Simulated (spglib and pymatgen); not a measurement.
Space group P1 (No. 1); a = 7.6110 Å, b = 7.6136 Å, c = 13.1039 Å, α = 73.52°, β = 73.74°, γ = 60.11°

| atom | site | symmetry | x | y | z |
|---|---|---|---|---|---|
| Nb | 1a | 1 | 0.5099 | 0.4806 | 0.9962 |
| Nb | 1a | 1 | 0.0246 | 0.9950 | 0.9951 |
| Nb | 1a | 1 | 0.9905 | 0.5048 | 0.0068 |
| Nb | 1a | 1 | 0.7470 | 0.2330 | 0.2505 |
| Nb | 1a | 1 | 0.9750 | 0.0116 | 0.5042 |
| Nb | 1a | 1 | 0.4899 | 0.5233 | 0.4897 |
| Nb | 1a | 1 | 0.4719 | 0.0193 | 0.5053 |
| Nb | 1a | 1 | 0.2507 | 0.7372 | 0.7504 |
| Tl | 1a | 1 | 0.7476 | 0.7384 | 0.2497 |
| Tl | 1a | 1 | 0.2659 | 0.1554 | 0.2474 |
| Tl | 1a | 1 | 0.2287 | 0.6717 | 0.2510 |
| Tl | 1a | 1 | 0.9881 | 0.5172 | 0.4989 |
| Tl | 1a | 1 | 0.7481 | 0.7548 | 0.7556 |
| Tl | 1a | 1 | 0.8223 | 0.2711 | 0.7373 |
| Tl | 1a | 1 | 0.5118 | 0.9922 | 0.0026 |
| Tl | 1a | 1 | 0.3265 | 0.2312 | 0.7569 |
| O | 1a | 1 | 0.9135 | 0.7777 | 0.0287 |
| O | 1a | 1 | 0.5371 | 0.4071 | 0.1515 |
| O | 1a | 1 | 0.5907 | 0.0982 | 0.3433 |
| O | 1a | 1 | 0.2832 | 0.7795 | 0.0349 |
| O | 1a | 1 | 0.5802 | 0.4766 | 0.3398 |
| O | 1a | 1 | 0.2859 | 0.4091 | 0.0254 |
| O | 1a | 1 | 0.3993 | 0.2871 | 0.5324 |
| O | 1a | 1 | 0.9156 | 0.4015 | 0.1570 |
| O | 1a | 1 | 0.8996 | 0.0369 | 0.1526 |
| O | 1a | 1 | 0.2129 | 0.1021 | 0.4622 |
| O | 1a | 1 | 0.2114 | 0.7272 | 0.4701 |
| O | 1a | 1 | 0.9608 | 0.0979 | 0.3436 |
| O | 1a | 1 | 0.0256 | 0.9204 | 0.6562 |
| O | 1a | 1 | 0.7722 | 0.2875 | 0.5279 |
| O | 1a | 1 | 0.0969 | 0.9669 | 0.8434 |
| O | 1a | 1 | 0.0999 | 0.5876 | 0.8398 |
| O | 1a | 1 | 0.7736 | 0.9143 | 0.5295 |
| O | 1a | 1 | 0.5853 | 0.7265 | 0.4662 |
| O | 1a | 1 | 0.7250 | 0.5889 | 0.9676 |
| O | 1a | 1 | 0.3989 | 0.9113 | 0.6528 |
| O | 1a | 1 | 0.4053 | 0.5378 | 0.6536 |
| O | 1a | 1 | 0.7226 | 0.2186 | 0.9615 |
| O | 1a | 1 | 0.4651 | 0.6046 | 0.8429 |
| O | 1a | 1 | 0.0949 | 0.2170 | 0.9694 |

Primitive lattice vectors (Å):
```
 7.6110   0.0000   0.0000
 3.7944   6.6007   0.0000
 3.6700   2.1792  12.3892
```

Give the reciprocal lattice vectors (with 2π) and the volume of the Brillouin zone.

rows in 1/Å:
```
 0.8255  -0.4746  -0.1611
 0.0000   0.9519  -0.1674
 0.0000   0.0000   0.5071
```

Zone volume 0.3985 Å⁻³.

How many irreducible k-points remain of a Γ-centred 7×7×4 mesh, with time reversal?

99 of 196.

The structure is the DFT-relaxed one (GGA, GGA+U or r2SCAN) of Materials Project entry mp-757636. Worked out with spglib and pymatgen to 0.01 Å.
